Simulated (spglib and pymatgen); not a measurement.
**Pb$_{2}$BrOF in Cmme**

Space group Cmme (No. 67); a = 5.910 Å, b = 13.187 Å, c = 5.938 Å, α = β = γ = 90.00°

```csv
atom,site,symmetry,x,y,z
Pb,8m,m..,0.0000,0.5986,0.2191
Br,4g,mm2,0.0000,0.2500,0.2291
O,4a,222,0.2500,0.0000,0.0000
F,4b,222,0.2500,0.5000,0.5000
```

### Question
List all atoms of the conventional cell.

### Answer
20 atoms, in fractional coordinates:

```json
[
 {"atom": "Pb", "x": "0.0000", "y": "0.0986", "z": "0.7809"},
 {"atom": "Pb", "x": "0.0000", "y": "0.4014", "z": "0.7809"},
 {"atom": "Pb", "x": "0.0000", "y": "0.5986", "z": "0.2191"},
 {"atom": "Pb", "x": "0.0000", "y": "0.9014", "z": "0.2191"},
 {"atom": "Pb", "x": "0.5000", "y": "0.0986", "z": "0.2191"},
 {"atom": "Pb", "x": "0.5000", "y": "0.4014", "z": "0.2191"},
 {"atom": "Pb", "x": "0.5000", "y": "0.5986", "z": "0.7809"},
 {"atom": "Pb", "x": "0.5000", "y": "0.9014", "z": "0.7809"},
 {"atom": "Br", "x": "0.0000", "y": "0.2500", "z": "0.2291"},
 {"atom": "Br", "x": "0.0000", "y": "0.7500", "z": "0.7709"},
 {"atom": "Br", "x": "0.5000", "y": "0.2500", "z": "0.7709"},
 {"atom": "Br", "x": "0.5000", "y": "0.7500", "z": "0.2291"},
 {"atom": "O", "x": "0.2500", "y": "0.0000", "z": "0.0000"},
 {"atom": "O", "x": "0.2500", "y": "0.5000", "z": "0.0000"},
 {"atom": "O", "x": "0.7500", "y": "0.0000", "z": "0.0000"},
 {"atom": "O", "x": "0.7500", "y": "0.5000", "z": "0.0000"},
 {"atom": "F", "x": "0.2500", "y": "0.0000", "z": "0.5000"},
 {"atom": "F", "x": "0.2500", "y": "0.5000", "z": "0.5000"},
 {"atom": "F", "x": "0.7500", "y": "0.0000", "z": "0.5000"},
 {"atom": "F", "x": "0.7500", "y": "0.5000", "z": "0.5000"}
]
```

Structure: Materials Project mp-1206495, relaxed with DFT. (spglib and pymatgen; tolerance 0.01 Å.)
